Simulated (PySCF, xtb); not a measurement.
B(H)(Br)(Et) (C₂H₆BBr), SMILES B(Br)CC.

xtb 6.7.1 with GFN2-xTB at its own geometry gives an orbital gap of 3.74 eV and a dipole moment of 3.77 D.

The structure is a stationary point at PBE0-D3(BJ)/def2-SVP. Other conformers were not sampled.

Problem. What does r2SCAN/def2-TZVP run with PySCF give? (An estimate is asked for; the answer gives what the named calculation found.)

Solution. gap 4.92 eV (levels -6.96 and -2.04 eV), dipole 1.47 D.
